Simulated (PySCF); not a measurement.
Gas-phase reaction: GeH4 + GeH2 → 2 GeH3

Method: PySCF energies plus ideal-gas RRHO corrections (1 bar). † marks an energy on the PBE0/def2-TZVP geometry and frequencies. MP2 and CCSD(T) freeze the core. Open shells (unrestricted): GeH3 (multiplicity 2); the rest are closed-shell singlets. B3LYP is the form with VWN-RPA correlation. Ge: all electrons, no relativistic terms. GeH2, GeH3: computed as isolated molecules; such fragments, hydroxides, amides, oligomers or adducts are transient or little studied in the gas. MP2 isn't extrapolated to the basis-set limit. CCSD(T) isn't extrapolated to the basis-set limit.

CCSD(T)/def2-SVP† gives ΔH°(298 K) = 96 kJ.

Question: What do MP2/def2-TZVPP†, B3LYP/def2-TZVP†, HF/def2-TZVP† give?

Answer: MP2/def2-TZVPP†: 91 kJ; B3LYP/def2-TZVP†: 109 kJ; HF/def2-TZVP†: 45 kJ. For scale, ΔH°(298 K) is 96 kJ at this level, 109 kJ at ωB97M-V/def2-TZVP†, and runs from 45 to 224 kJ over the 20 levels computed.
